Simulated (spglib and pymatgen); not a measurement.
```cif
data_Al2Ni4Si2
_chemical_formula_sum 'Al2 Si2 Ni4'
_space_group_name_H-M_alt 'P21'
_space_group_IT_number 4
_space_group_name_Hall 'P 2yb'
_cell_length_a 4.48016
_cell_length_b 4.53012
_cell_length_c 4.51018
_cell_angle_alpha 90.000
_cell_angle_beta 91.798
_cell_angle_gamma 90.000
loop_
_atom_site_label
_atom_site_type_symbol
_atom_site_symmetry_multiplicity
_atom_site_Wyckoff_symbol
_atom_site_fract_x
_atom_site_fract_y
_atom_site_fract_z
_atom_site_occupancy
Al1 Al 2 a 0.09450 0.64999 0.65274 1
Si1 Si 2 a 0.39876 0.84495 0.15978 1
Ni1 Ni 2 a 0.40457 0.35682 0.34208 1
Ni2 Ni 2 a 0.11237 0.14824 0.85957 1
```

Do the factor-group analysis of the Γ-point phonons.

Point group 2, 8 atoms in the primitive cell, 24 modes. Γ = 12A + 12B. Acoustic: A + 2B. IR active: 11A + 10B. Raman active: 11A + 10B. Silent: none. (Labels as in phonopy's character tables, standard setting.)

The structure is the DFT-relaxed one (GGA, GGA+U or r2SCAN) of Materials Project entry mp-1228043. By spglib and pymatgen, symprec 0.01 Å.
